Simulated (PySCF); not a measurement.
The numbers are results of PBE-D3(BJ)/def2-TZVP // PBE-D3(BJ)/def2-SVP (PySCF), not measurements. Gas-phase values, no solvent. One relaxed conformer stands for a flexible species; it need not be the lowest. Excitations are Tamm–Dancoff values on a coarser integration grid. The basis has no diffuse functions, so Rydberg states are missing or too high.

Reference species (SMILES): `Bc1c([SiH3])ccc2ncccc12` (neutral, multiplicity 1).

```yaml
T1 excitation (TDA): 2.49 eV
S1 excitation (TDA): 2.67 eV
brightest of the four lowest singlets (TDA): 3.60 eV
```

After one change: the T1 excitation (TDA) drops by 0.09 eV; the S1 excitation (TDA) drops by 0.18 eV; the brightest of the four lowest singlets (TDA) rises by 0.32 eV.

**Question.** What was changed between the two runs? The new species is one of these.
(A) `Bc1cc2ccccc2nc1[SiH3]`
(B) `Bc1cc([SiH3])c2ncccc2c1`
(C) `Bc1cc([SiH3])nc2ccccc12`
(D) `Bc1cc([SiH3])cc2ncccc12`

**Answer.** A, `Bc1cc2ccccc2nc1[SiH3]`
